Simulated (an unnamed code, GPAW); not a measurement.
**C/Ni(100): simulated STM images**

Wanted: filled- and empty-state images of C/Ni(100), with its work function.

Program: GPAW 26.7.0 and the unnamed code. Level of theory: unnamed-code plane waves; slab in vacuum with a dipole correction, relaxation; PAW set soft_1, in the first sound run; inputs show where later runs differ. Results are calculated unless marked as measured.

## Step 1: The starting structure

The cell holds 5 atoms: 4 Ni and 1 C. Cell: a = 2.489 Å, b = 2.489 Å, c = 22.230 Å, α = 90.0°, β = 90.0°, γ = 90.0°. Vacuum lies along c.

## Step 2: Relaxation

Forces are removed first; all later runs use this geometry. The lowest 2 atoms are held at bulk positions and keep their forces.

The input, input.yaml:

```yaml
crystal:
  lattice:
    - [2.4890158698, 0.0, 0.0]
    - [0.0, 2.4890158698, 0.0]
    - [0.0, 0.0, 22.229947367]
  atoms:
    - { symbol: Ni, position: [0.5, 0.5, 0.3598748961], spin: 0.7 }
    - { symbol: Ni, position: [0.0, 0.0, 0.4390473733], spin: 0.7 }
    - { symbol: Ni, position: [0.5, 0.5, 0.5182198504], spin: 0.7 }
    - { symbol: Ni, position: [0.0, 0.0, 0.5973923276], spin: 0.7 }
    - { symbol: C, position: [0.5, 0.5, 0.6401251039] }
magnetization:
  spin_polarized: true
kpoints:
  mp_grid: { grid: [13, 13, 1] }
hamiltonian:
  xc: pbe
  pseudopotentials: { kind: paw, paw: { folder: soft_1 } }
scf:
  occupations: { method: fermi_dirac, width: 0.1 }
efield:
  axis: 3
  dipole_correction: true
  ramp_width: 0.05
relax:
  f_tol: 0.02
  max_steps: 60
  constraints: [{ sites: [0, 1] }]
output:
  write_potential: true
  write_density: true
  volumetric_format: npy
```

The run is started by

```
$ dft run input.yaml --threads 4 --pin off --max-ram 8192MiB --backend cpu --events-out ev --progress --plain --runs-dir out
```

Numbers of over 12 decimals in the logs are rounded to 6 here.

The log of the run:

```text
Engine: dft, x86_64-unknown-linux-gnu
Pseudopotentials: kind: paw
Pseudopotential: Ni, paw, valence charge 18, recommended cutoff 420 eV (normal), soft_1/Ni.paw
Pseudopotential: C, paw, valence charge 4, recommended cutoff 420 eV (normal), soft_1/C.paw
Functional definition: PBE
  parameter kappa = 0.804
  parameter beta = 0.066725
  exchange = pbe_x(kappa = kappa, mu = beta*pi^2/3)
  correlation = pbe_c(beta = beta)
Crystal: 5 atoms, lattice volume = 137.719 Å³
Basis set: ecut = 420 eV, 2675 PW (Γ), exchange–correlation on 36×36×300 points (8 copies of the dense FFT grid, shifted against one another)
Bands: 48, of which v1, the nominal top of the filled ones, is band 38 counted from 1 (37 counted from 0)
Symmetry: 8 space group operations
k-points: 28 of 169
Non-local potential: Ni, projectors of the file, l = 0: 3, l = 1: 2, l = 2: 3, l = 3: 1
Non-local potential: C, projectors of the file, l = 0: 2, l = 1: 2, l = 2: 1
PAW form: soft (Blöchl's): semilocal exchange-correlation on the pseudo side does not see the compensation charge
PAW one-centre angular grid: Ni, 590 points (default); XC on 64 Gauss nodes
PAW one-centre angular grid: C, 110 points (default); XC on 64 Gauss nodes
Initial density: superposition of atomic densities (neutral atoms: chi_scale 0, normalization atom)
Starting moments: Σ|m| = 2.8 μB on 4 of 5 sites
Initial wavefunctions: pseudopotential atomic-orbital guess
Functional: x = pbe(κ = 0.804, μ = 0.219515), c = pbe(β = 0.066725)
SCF iter   1: F=—  HF=-23603.140515 eV  |F-HF|=—  |Δ(HF+E_count)|=         —  Δρ=3.66e-2 (↑3.27e-2 ↓3.66e-2)  dr2=8.03e0  dr2_m=1.87e-1  M=2.746 μB ∫|m|=2.886 μB  β_m=1.00  ethr=3.10e-3  p=-0.000 e·Å  D=-1.60e-6 V/Å  ΔV_dip=0.00 eV  dr2_dipole=2.10e0  V_vac-E_F(+/−)=7.45/7.45 eV  ⟨swp⟩=10.5  Hψ=13785  notcnv=0  defer=32
Mixer restart at iter 1: flushing history
efield: sawtooth ramp at fractional position 0.9750 (placed from the atoms, in the widest stretch of the axis that holds none; the zero of the levels goes with the place), width 0.0500; the density the first Hamiltonian is built on has a dipole p = -0.000 e·Å; the dipole correction subtracts the counter field D = -1.60e-6 V/Å, which shifts the + side's vacuum level by +0.00 eV against the − side's; the planar-averaged density in the ramp window peaks in size at 2.8e-5 e/Å³
preconditioner: auto → LDOS  [metal: Δε(μ)=0.014 eV  Ē_g=7.571 eV  σ=0.100 eV  W_gap=0.03  n_scr=16 (ndim 8)  ℏωp=21.0 eV  f_vac=0.583  D(μ)=8.14/eV (n_scr^D=82)]
spin=Collinear: LDOS preconditioning applied to the charge; magnetization (m = ρ↑ − ρ↓) channel mixes plain (no charge-response kernel on spin).
SCF iter   2: F=—  HF=-23603.420530 eV  |F-HF|=—  |Δ(HF+E_count)|=   2.80e-1  Δρ=1.89e-2 (↑1.89e-2 ↓1.46e-2)  dr2=3.69e0  dr2_m=1.95e-2  M=2.618 μB ∫|m|=2.864 μB  β_m=0.34  ethr=3.10e-3  p=-0.019 e·Å  D=-2.44e-2 V/Å  ΔV_dip=0.54 eV  dr2_dipole=1.26e0  V_vac-E_F(+/−)=6.96/6.42 eV  ⟨swp⟩=3.1  Hψ=4560  notcnv=0  defer=89
density mixer auto → msr1: a metal under ldos (density of states about μ 3.49 of a free-electron gas's, 16 screened modes)
SCF iter   3: F=—  HF=-23604.813140 eV  |F-HF|=—  |Δ(HF+E_count)|=    1.39e0  Δρ=1.40e-2 (↑1.40e-2 ↓8.69e-3)  dr2=1.68e0  dr2_m=4.26e-2  M=2.495 μB ∫|m|=2.802 μB  β_m=0.40  ethr=3.10e-3  p=-0.033 e·Å  D=-4.28e-2 V/Å  ΔV_dip=0.95 eV  dr2_dipole=5.19e-1  V_vac-E_F(+/−)=6.64/5.69 eV  ⟨swp⟩=2.7  Hψ=3298  notcnv=0  defer=91
SCF iter   4: F=—  HF=-23605.630712 eV  |F-HF|=—  |Δ(HF+E_count)|=   8.18e-1  Δρ=9.07e-3 (↑9.07e-3 ↓8.42e-3)  dr2=3.45e-1  dr2_m=7.74e-2  M=2.284 μB ∫|m|=2.634 μB  β_m=0.51  ethr=2.21e-3  p=-0.044 e·Å  D=-5.76e-2 V/Å  ΔV_dip=1.28 eV  dr2_dipole=9.92e-2  V_vac-E_F(+/−)=6.41/5.13 eV  ⟨swp⟩=2.2  Hψ=3482  notcnv=0  defer=97
SCF iter   5: F=—  HF=-23605.824179 eV  |F-HF|=—  |Δ(HF+E_count)|=   1.93e-1  Δρ=9.58e-3 (↑4.37e-3 ↓9.58e-3)  dr2=1.28e-1  dr2_m=4.75e-2  M=2.015 μB ∫|m|=2.349 μB  β_m=0.74  ethr=4.54e-4  p=-0.050 e·Å  D=-6.60e-2 V/Å  ΔV_dip=1.47 eV  dr2_dipole=3.28e-2  V_vac-E_F(+/−)=6.34/4.87 eV  ⟨swp⟩=2.2  Hψ=4032  notcnv=0  defer=101
SCF iter   6: F=—  HF=-23605.853689 eV  |F-HF|=—  |Δ(HF+E_count)|=         —  Δρ=9.57e-3 (↑9.57e-3 ↓8.44e-3)  dr2=8.47e-2  dr2_m=7.73e-2  M=1.811 μB ∫|m|=2.097 μB  β_m=0.74  ethr=1.69e-4  p=-0.044 e·Å  D=-5.76e-2 V/Å  ΔV_dip=1.28 eV  dr2_dipole=7.11e-3  V_vac-E_F(+/−)=6.27/4.99 eV  ⟨swp⟩=2.4  Hψ=4518  notcnv=0  defer=101
SCF iter   7: F=—  HF=-23605.838159 eV  |F-HF|=—  |Δ(HF+E_count)|=   1.55e-2  Δρ=3.55e-3 (↑2.75e-3 ↓3.55e-3)  dr2=1.45e-1  dr2_m=4.34e-3  M=1.801 μB ∫|m|=2.061 μB  β_m=0.68  ethr=1.11e-4  p=-0.043 e·Å  D=-5.63e-2 V/Å  ΔV_dip=1.25 eV  dr2_dipole=3.92e-2  V_vac-E_F(+/−)=6.19/4.94 eV  ⟨swp⟩=2.0  Hψ=4469  notcnv=0  defer=102
SCF iter   8: F=—  HF=-23605.833736 eV  |F-HF|=—  |Δ(HF+E_count)|=   4.42e-3  Δρ=2.44e-3 (↑1.95e-3 ↓2.44e-3)  dr2=9.53e-3  dr2_m=2.63e-3  M=1.724 μB ∫|m|=1.994 μB  β_m=0.54  ethr=1.11e-4  p=-0.046 e·Å  D=-6.05e-2 V/Å  ΔV_dip=1.34 eV  dr2_dipole=6.13e-6  V_vac-E_F(+/−)=6.23/4.88 eV  ⟨swp⟩=2.1  Hψ=4075  notcnv=0  defer=101
SCF iter   9: F=—  HF=-23605.832051 eV  |F-HF|=—  |Δ(HF+E_count)|=   1.69e-3  Δρ=1.05e-3 (↑8.82e-4 ↓1.05e-3)  dr2=6.76e-4  dr2_m=9.61e-4  M=1.734 μB ∫|m|=2.002 μB  β_m=0.66  ethr=1.25e-5  p=-0.046 e·Å  D=-6.06e-2 V/Å  ΔV_dip=1.35 eV  dr2_dipole=2.80e-6  V_vac-E_F(+/−)=6.23/4.88 eV  ⟨swp⟩=3.3  Hψ=5478  notcnv=0  defer=101
SCF iter  10: F=—  HF=-23605.832623 eV  |F-HF|=—  |Δ(HF+E_count)|=   5.72e-4  Δρ=5.47e-4 (↑5.47e-4 ↓3.29e-4)  dr2=5.28e-4  dr2_m=1.31e-4  M=1.738 μB ∫|m|=2.004 μB  β_m=0.71  ethr=8.89e-7  p=-0.046 e·Å  D=-6.09e-2 V/Å  ΔV_dip=1.35 eV  dr2_dipole=2.50e-5  V_vac-E_F(+/−)=6.25/4.89 eV  ⟨swp⟩=2.4  Hψ=5011  notcnv=0  defer=101
SCF iter  11: F=—  HF=-23605.832596 eV  |F-HF|=—  |Δ(HF+E_count)|=   2.65e-5  Δρ=3.37e-4 (↑3.37e-4 ↓1.45e-4)  dr2=1.71e-4  dr2_m=2.77e-5  M=1.733 μB ∫|m|=2.001 μB  β_m=0.52  ethr=6.95e-7  p=-0.046 e·Å  D=-6.09e-2 V/Å  ΔV_dip=1.35 eV  dr2_dipole=8.52e-6  V_vac-E_F(+/−)=6.25/4.90 eV  ⟨swp⟩=2.1  Hψ=3918  notcnv=0  defer=101
SCF iter  12: F=—  HF=-23605.832539 eV  |F-HF|=—  |Δ(HF+E_count)|=   5.74e-5  Δρ=9.31e-5 (↑6.60e-5 ↓9.31e-5)  dr2=8.76e-6  dr2_m=5.33e-6  M=1.731 μB ∫|m|=2.000 μB  β_m=0.51  ethr=2.25e-7  p=-0.047 e·Å  D=-6.11e-2 V/Å  ΔV_dip=1.36 eV  dr2_dipole=1.34e-6  V_vac-E_F(+/−)=6.25/4.89 eV  ⟨swp⟩=2.8  Hψ=4866  notcnv=0  defer=101
[...]
efield: sawtooth ramp at fractional position 0.9750 (handed on by an earlier solve), width 0.0500; the density the first Hamiltonian is built on has a dipole p = -0.005 e·Å; the dipole correction subtracts the counter field D = -6.58e-3 V/Å, which shifts the + side's vacuum level by +0.15 eV against the − side's; the planar-averaged density in the ramp window peaks in size at 3.4e-5 e/Å³
preconditioner: auto → LDOS  [metal: Δε(μ)=0.005 eV  Ē_g=7.892 eV  σ=0.100 eV  W_gap=0.01  n_scr=12 (ndim 8)  ℏωp=21.0 eV  f_vac=0.606  D(μ)=6.77/eV (n_scr^D=64)]
spin=Collinear: LDOS preconditioning applied to the charge; magnetization (m = ρ↑ − ρ↓) channel mixes plain (no charge-response kernel on spin).
SCF iter   2: F=—  HF=-23606.205723 eV  |F-HF|=—  |Δ(HF+E_count)|=   1.23e-4  Δρ=1.88e-4 (↑1.88e-4 ↓1.85e-4)  dr2=1.55e-4  dr2_m=1.42e-6  M=1.820 μB ∫|m|=2.083 μB  β_m=0.34  ethr=6.80e-7  p=-0.005 e·Å  D=-6.33e-3 V/Å  ΔV_dip=0.14 eV  dr2_dipole=3.64e-5  V_vac-E_F(+/−)=5.09/4.95 eV  ⟨swp⟩=2.0  Hψ=4157  notcnv=0  defer=98
density mixer auto → msr1: a metal under ldos (density of states about μ 3.08 of a free-electron gas's, 16 screened modes)
SCF iter   3: F=—  HF=-23606.205707 eV  |F-HF|=—  |Δ(HF+E_count)|=   1.59e-5  Δρ=1.16e-4 (↑9.11e-5 ↓1.16e-4)  dr2=5.75e-5  dr2_m=2.88e-6  M=1.819 μB ∫|m|=2.083 μB  β_m=0.54  ethr=2.04e-7  p=-0.005 e·Å  D=-6.14e-3 V/Å  ΔV_dip=0.14 eV  dr2_dipole=1.66e-5  V_vac-E_F(+/−)=5.09/4.95 eV  ⟨swp⟩=1.9  Hψ=3224  notcnv=0  defer=98
SCF iter   4: F=—  HF=-23606.205720 eV  |F-HF|=—  |Δ(HF+E_count)|=   1.29e-5  Δρ=4.13e-5 (↑4.03e-5 ↓4.13e-5)  dr2=5.19e-6  dr2_m=9.54e-7  M=1.820 μB ∫|m|=2.083 μB  β_m=0.54  ethr=7.57e-8  p=-0.005 e·Å  D=-5.97e-3 V/Å  ΔV_dip=0.13 eV  dr2_dipole=5.71e-7  V_vac-E_F(+/−)=5.08/4.95 eV  ⟨swp⟩=2.2  Hψ=4115  notcnv=0  defer=98
SCF iter   5: F=—  HF=-23606.205724 eV  |F-HF|=—  |Δ(HF+E_count)|=   3.51e-6  Δρ=3.32e-5 (↑3.32e-5 ↓2.86e-5)  dr2=3.84e-6  dr2_m=5.95e-7  M=1.820 μB ∫|m|=2.083 μB  β_m=0.54  ethr=6.83e-9  p=-0.005 e·Å  D=-5.94e-3 V/Å  ΔV_dip=0.13 eV  dr2_dipole=5.39e-7  V_vac-E_F(+/−)=5.08/4.95 eV  ⟨swp⟩=2.2  Hψ=4833  notcnv=0  defer=98
SCF iter   6: F=—  HF=-23606.205725 eV  |F-HF|=—  |Δ(HF+E_count)|=   1.89e-6  Δρ=2.23e-5 (↑2.23e-5 ↓1.51e-5)  dr2=9.08e-7  dr2_m=3.03e-7  M=1.819 μB ∫|m|=2.083 μB  β_m=0.58  ethr=5.05e-9  p=-0.005 e·Å  D=-5.94e-3 V/Å  ΔV_dip=0.13 eV  dr2_dipole=1.20e-7  V_vac-E_F(+/−)=5.08/4.95 eV  ⟨swp⟩=2.3  Hψ=3899  notcnv=0  defer=98
SCF iter   7: F=—  HF=-23606.205726 eV  |F-HF|=—  |Δ(HF+E_count)|=   5.35e-7  Δρ=1.42e-5 (↑4.08e-6 ↓1.42e-5)  dr2=2.53e-7  dr2_m=5.11e-8  M=1.819 μB ∫|m|=2.082 μB  β_m=0.54  ethr=1.19e-9  p=-0.005 e·Å  D=-5.93e-3 V/Å  ΔV_dip=0.13 eV  dr2_dipole=8.26e-9  V_vac-E_F(+/−)=5.08/4.95 eV  ⟨swp⟩=2.6  Hψ=4708  notcnv=0  defer=98
SCF iter   8: F=—  HF=-23606.205726 eV  |F-HF|=—  |Δ(HF+E_count)|=   4.72e-8  Δρ=5.25e-6 (↑3.91e-6 ↓5.25e-6)  dr2=2.19e-8  dr2_m=1.89e-8  M=1.819 μB ∫|m|=2.082 μB  β_m=0.61  ethr=3.32e-10  p=-0.005 e·Å  D=-5.92e-3 V/Å  ΔV_dip=0.13 eV  dr2_dipole=2.06e-9  V_vac-E_F(+/−)=5.08/4.95 eV  ⟨swp⟩=2.2  Hψ=4693  notcnv=0  defer=98
SCF iter   9: F=—  HF=-23606.205726 eV  |F-HF|=—  |Δ(HF+E_count)|=   1.07e-7  Δρ=7.57e-6 (↑3.26e-6 ↓7.57e-6)  dr2=1.54e-7  dr2_m=9.75e-9  M=1.819 μB ∫|m|=2.082 μB  β_m=0.59  ethr=2.88e-11  p=-0.005 e·Å  D=-5.93e-3 V/Å  ΔV_dip=0.13 eV  dr2_dipole=1.62e-8  V_vac-E_F(+/−)=5.08/4.95 eV  ⟨swp⟩=2.8  Hψ=5409  notcnv=0  defer=98
SCF iter  10: F=-23606.205726 eV  HF=-23606.205726 eV  |F-HF|=4.21e-9  |Δ(HF+E_count)|=   2.69e-8  Δρ=1.36e-6 (↑1.16e-6 ↓1.36e-6)  dr2=6.73e-9  dr2_m=7.31e-10  M=1.819 μB ∫|m|=2.082 μB  ethr=2.88e-11  p=-0.005 e·Å  D=-5.93e-3 V/Å  ΔV_dip=0.13 eV  dr2_dipole=8.09e-10  V_vac-E_F(+/−)=5.08/4.95 eV  ⟨swp⟩=7.7  Hψ=18294  notcnv=0
SCF 7 converged in 10 iterations: F = -23606.205726 eV  dr2 = 6.73e-9
relax step   7: F+E_penalty+E_count = -23606.20572611 eV  Δ(F+E_penalty+E_count) = -1.145e-4 eV  max|allowed force component| = 3.741e-3 eV/Å  Δτ_max = 0.0057 Å  (10 SCF iters, accepted)
NSCF: frozen V_eff on 28 k-points
the band table was solved once a step of the walk had ended and its energy, with any forces and stress, was formed, with the checks that follow a solve (14861 applications of the Hamiltonian). They found nothing against the state; the energy, forces and stress were not computed again (output.eigenvalues in the input reference)
WARN: The output density's exchange-correlation potential varies sharply where the density is thin. Do not read a vacuum level from v_tot or v_xc, or from such a field of the output density. On a cell that repeats whose density bears no net charge and no dipole along the vacuum's axis use v_es (v_loc + v_h of the components); under efield.dipole_correction with no amplitude use v_es + v_field, which holds any externa [...]
SCF converged after 10 iterations
Magnetization: 1.8189 μB (38.9094 up, 37.0906 down)
Absolute magnetization: 2.0851 μB (∫|ρ↑−ρ↓|, with the PAW one-centre terms)
Spin contamination: 0.0741 ħ² per cell (⟨S²⟩ above its minimum at these occupations)
Per-site moments (μB) at R_I (Å): [(0.786342, 1.026719), (0.655932, 1.026719), (0.457744, 0.939472), (0.028553, 0.746646), (-0.0060768, 0.746646)]
Free energy (F): -23606.205726 eV
Harris-Foulkes:  -23606.205726 eV  (|F-HF|=4.21e-9)
Internal energy: -23605.985524 eV  (E = F + TS)
E sigma→0 (E₀):  -23606.095625 eV
Entropy (-TS):   -0.220202 eV (-44.040 meV/atom)
Fermi energy:    3.074417 eV
Dipole field:    D = -0.005974 V/Å  (p = -0.004547 e·Å, saw-weighted, corrected)
Work function:   Φ+ = 5.0852 eV   Φ− = 4.9523 eV
Levels:          The Fermi level and band energies are counted from a zero that moves with the ramp; work functions are not
--- Per-component energies (eV) ---
  E_band       = -2263.642436
  E_kinetic    = 1445.167419
  E_local      = -152910.468997  (includes V_loc(G=0)·N_el)
  E_nonlocal   = -444.388823
  E_hartree    = 76343.950210
  E_xc         = -498.136033
  E_vxc        = -639.966097  (∫ρ·V_xc dr)
  E_paw        = -6725.853383  (= ΣΔE_a)
  E_vpaw       = -2401.762833  (= ΣTr[D̂ρ^β])
  E_aug_tail   = 0.003614  (compensation charges beyond the density's cutoff)
  E_efield     = 0.000014  (sawtooth field / dipole correction)
  E_vefield    = -0.127015  (∫n·V_field dr)
  E_ewald      = 59183.740455
  E_smearing   = -0.220202  (= −TS)
  E_closure    = 0.000000  (closes the sum)
  Σ components = -23606.205726   (vs F -23606.205726, Δ=0.00e0)
--- Forces (eV/Å), atoms counted from 1 ---
  atom   1  Ni    -0.00000000     0.00000000     0.31387331
  atom   2  Ni     0.00000000     0.00000000    -0.30990335
  atom   3  Ni    -0.00000000     0.00000000    -0.00374138
  atom   4  Ni     0.00000000     0.00000000     0.00226990
  atom   5  C     -0.00000000     0.00000000    -0.00247327
  max |Σ_I F_I| component: 2.52e-5 eV/Å
--- Band table (eV; the first three rows and the last of 56) ---
  k-point 0 ↑: bands = [... 34 lower, 1.7652, 1.9938, 2.3775, 2.4189, 2.4189, 2.5578, 3.9264, 4.7716, ... 6 higher]
  k-point 1 ↑: bands = [... 34 lower, 1.9799, 2.0270, 2.2788, 2.2867, 2.4605, 2.5402, 4.1934, 4.6139, ... 6 higher]
  k-point 2 ↑: bands = [... 34 lower, 1.8136, 2.0517, 2.1640, 2.3956, 2.5053, 2.5504, 4.0283, 4.9918, ... 6 higher]
  k-point 27 ↓: bands = [... 34 lower, 3.0619, 3.1447, 3.3942, 3.4779, 3.6962, 6.1836, 6.6995, 7.3226, ... 6 higher]
--- Relaxed structure (7 steps of the walk, 7 accepted, 0 SCFs on fresh bases) ---
  F+E_penalty+E_count = -23606.20572611 eV   max|allowed force component| = 3.741e-3 eV/Å
  atoms:
    - { symbol: Ni, position: [0.5, 0.5, 0.3598748961] }
    - { symbol: Ni, position: [0.0, 0.0, 0.4390473733] }
    - { symbol: Ni, position: [0.5, 0.5, 0.518777] }
    - { symbol: Ni, position: [0, 0.0, 0.602214] }
    - { symbol: C, position: [0.5, 0.5, 0.621229] }
```

Run time: 67 s. Hardware: 4 threads of Intel Xeon Platinum 8375C at 2.90GHz (Ice Lake), shared host; peak memory 0.65 GiB.

The steps of the relaxation:

```tsv
step	energy less that of the first step (eV)	largest force component (eV/Å)
1	0.0000	1.9140
2	-0.0858	1.5355
3	-0.3305	0.4846
4	-0.3594	0.2622
5	-0.3723	0.0440
6	-0.3730	0.0239
7	-0.3732	0.0037
```

Forces are held to the 8 operations that the run works with; a distortion that breaks them can't arise in this run.

The atoms that moved most (Å):

```tsv
atom	dx	dy	dz	length
C5	0.000	0.000	-0.420	0.420
Ni4	0.000	0.000	0.107	0.107
Ni3	0.000	0.000	0.012	0.012
```

The relaxed structure:

```cif
data_structure
_symmetry_space_group_name_H-M 'P 1'
_symmetry_Int_Tables_number 1
_cell_length_a 2.4890
_cell_length_b 2.4890
_cell_length_c 22.2299
_cell_angle_alpha 90.000
_cell_angle_beta 90.000
_cell_angle_gamma 90.000
_cell_volume 137.72
loop_
_atom_site_label
_atom_site_type_symbol
_atom_site_fract_x
_atom_site_fract_y
_atom_site_fract_z
_atom_site_occupancy
Ni1 Ni 0.50000 0.50000 0.35987 1
Ni2 Ni 0.00000 0.00000 0.43905 1
Ni3 Ni 0.50000 0.50000 0.51878 1
Ni4 Ni 0.00000 0.00000 0.60221 1
C5 C 0.50000 0.50000 0.62123 1
```

This step gave:

```yaml
free_energy: -23606.2057 eV
smearing_term_ts: 0.2202 eV
magnetization: 1.819 μB
absolute_magnetization: 2.085 μB
site_moments: 0.7863, 0.6559, 0.4577, 0.02855, -0.006077 μB
symmetry_operations: 8
upper_work_function: 5.085 eV
lower_work_function: 4.952 eV
dipole_along_the_normal: -0.004547 e·Å
dipole_field: -0.005974 V/Å
vacuum_level_above: 8.160 eV
vacuum_level_below: 8.027 eV
```

Electrostatic potential energy of an electron (with the applied field's), less the Fermi level, planar mean against z:

```tsv
z (Å)	electrostatic potential energy of an electron (with the applied field's), less the Fermi level, planar mean (eV)
0.0	5.02
0.5	4.96
1.0	4.95
1.5	4.95
2.0	4.95
2.5	4.95
3.0	4.95
3.5	4.95
4.0	4.95
4.5	4.95
5.0	4.93
5.5	4.89
6.0	4.71
6.5	4.08
7.0	1.72
7.5	-6.22
8.0	-6.61
8.5	-6.65
9.0	-3.82
9.5	-7.39
10.0	-7.28
10.5	-3.90
11.0	-6.47
11.5	-6.78
12.0	-7.33
12.5	-2.90
13.0	-9.85
13.5	-17.2
14.0	-16.2
14.5	-0.125
15.0	4.06
15.5	4.88
16.0	5.04
16.5	5.08
17.0	5.08
17.5	5.08
18.0	5.08
18.5	5.08
19.0	5.08
19.5	5.08
20.0	5.08
20.5	5.08
21.0	5.08
21.5	5.08
22.0	5.05
```

The valence density, planar mean (density) oscillates, so the rows of the table below give means over windows of 1.78 Å about each position, cut where the curve ends. Its maxima inside the range that stand out by 2 % of the span (Å: e/Å³): 8.0: 4.03, 9.8: 4.03, 11.6: 4.02, 13.3: 4.24. Its minima: 8.9: 0.363, 10.7: 0.357, 12.4: 0.328.

The valence density, planar mean by z; means over each step:

```tsv
z (Å)	density (e/Å³)	rho spin (e/Å³)
2.67	0	-6.4e-7
4.45	3.5e-4	-3.4e-5
6.23	0.0344	-2.9e-4
8.01	1.60	0.0682
9.79	1.63	0.0565
11.57	1.63	0.0392
13.35	1.88	0.00236
15.13	0.109	-9.5e-4
16.91	3.9e-4	-3.5e-6
```

Site moment by atom:

```tsv
atom	site moment (μB)
Ni1	0.786
Ni2	0.656
Ni3	0.458
Ni4	0.029
C5	-0.006
```

The relaxation lowered the energy of the cell by 0.373 eV.

(Part 1 of 2 ends here.)

[Logs are printed without paths, hosts, clocks, repeated set-up lines and the standing remarks that a program may print on its own settings, such as how far it seeks lower states.]

[Hosts, paths, dates, database ids (printed as entryN), source tags and the programs' standing remarks are cut or masked in the printed files.]
